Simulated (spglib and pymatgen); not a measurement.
```cif
data_Cu4Na4S12Zr4
_chemical_formula_sum 'Na4 Zr4 Cu4 S12'
_space_group_name_H-M_alt 'Cmcm'
_space_group_IT_number 63
_space_group_name_Hall '-C 2c 2'
_cell_length_a 3.71165
_cell_length_b 13.10852
_cell_length_c 9.80788
_cell_angle_alpha 90.000
_cell_angle_beta 90.000
_cell_angle_gamma 90.000
loop_
_atom_site_label
_atom_site_type_symbol
_atom_site_symmetry_multiplicity
_atom_site_Wyckoff_symbol
_atom_site_fract_x
_atom_site_fract_y
_atom_site_fract_z
_atom_site_occupancy
Na1 Na 4 c 0.00000 0.24916 0.75000 1
Zr1 Zr 4 a 0.00000 0.00000 0.00000 1
Cu1 Cu 4 c 0.00000 0.47034 0.25000 1
S1 S 4 c 0.00000 0.07803 0.25000 1
S2 S 8 f 0.00000 0.36941 0.06009 1
```

Question: Which lines does a powder of this crystal give with Mo Kα radiation (λ = 0.71073 Å)?

Answer: Simulated powder pattern, Mo Kα, λ = 0.71073 Å (kinematic, ideal powder, no thermal factors, no anomalous dispersion; the 30 strongest lines at most, above 1 %, up to 2θ = 45°):

| 2θ (°) | I/Imax (%) | hkl |
|---|---|---|
| 6.22 | 100 | (020) |
| 12.45 | 7.0 | (040) |
| 13.95 | 5.6 | (023) |
| 14.14 | 25 | (112) |
| 14.43 | 9.9 | (130) |
| 15.03 | 28 | (131) |
| 16.67 | 22 | (004) |
| 16.68 | 60 | (132) |
| 17.80 | 17 | (024) |
| 20.51 | 8.0 | (062) |
| 20.86 | 11 | (044) |
| 20.87 | 32 | (152) |
| 22.08 | 16 | (200) |
| 22.56 | 4.7 | (063) |
| 22.88 | 6.8 | (153) |
| 22.96 | 7.6 | (220) |
| 25.47 | 8.5 | (135) |
| 25.95 | 5.2 | (172) |
| 27.62 | 4.8 | (173) |
| 27.67 | 10 | (116) |
| 27.79 | 9.6 | (204) |
| 28.50 | 8.3 | (224) |
| 29.08 | 4.7 | (136) |
| 30.32 | 4.9 | (262) |
| 30.56 | 6.6 | (244) |
| 31.75 | 6.5 | (156)+(0 10 1) |
| 35.40 | 5.7 | (176) |
| 35.78 | 5.9 | (332) |
| 38.02 | 4.8 | (352) |
| 42.68 | 4.3 | (248) |

The structure is the DFT-relaxed one (GGA, GGA+U or r2SCAN) of Materials Project entry mp-9107. Analysis: spglib and pymatgen, 0.01 Å.
